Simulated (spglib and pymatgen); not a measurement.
Zr$_{6}$CuBi$_{2}$: a form to analyse

An unreduced description of a crystal follows.

```
Zr6CuBi2
1.0
   -1.98054    -2.68289    -1.83857
   -3.35087    -2.15004     6.74700
   -5.32080     2.83224    -6.28818
Bi Cu Zr
2 1 6
Direct
  0.32642   0.10053   0.94625
  0.99308   0.76719   0.27958
  0.15975   0.43386   0.61291
  0.65975   0.67101   0.61291
  0.89690   0.19671   0.37576
  0.42260   0.43386   0.85006
  0.15975   0.03911   0.61291
  0.76500   0.82861   0.00766
  0.55450   0.43386   0.21816
```

### Question
Reduce this cell to its standard setting and name the space group.

### Answer
Hexagonal, point group -6m2, Pearson symbol hP9; the primitive cell holds 9 atoms. Sites, in one of the equivalent choices of origin:

Space group P-62m (No. 189); a = b = 7.834 Å, c = 3.808 Å, α = β = 90.00°, γ = 120.00°

```csv
atom,site,symmetry,x,y,z
Zr,3g,m2m,0.3947,0.3947,0.5000
Zr,3f,m2m,0.0000,0.2371,0.0000
Cu,1b,-62m,0.0000,0.0000,0.5000
Bi,2c,-6..,0.3333,0.6667,0.0000
```

The structure is the DFT-relaxed one (GGA, GGA+U or r2SCAN) of Materials Project entry mp-1078729. Worked out with spglib and pymatgen to 0.01 Å.
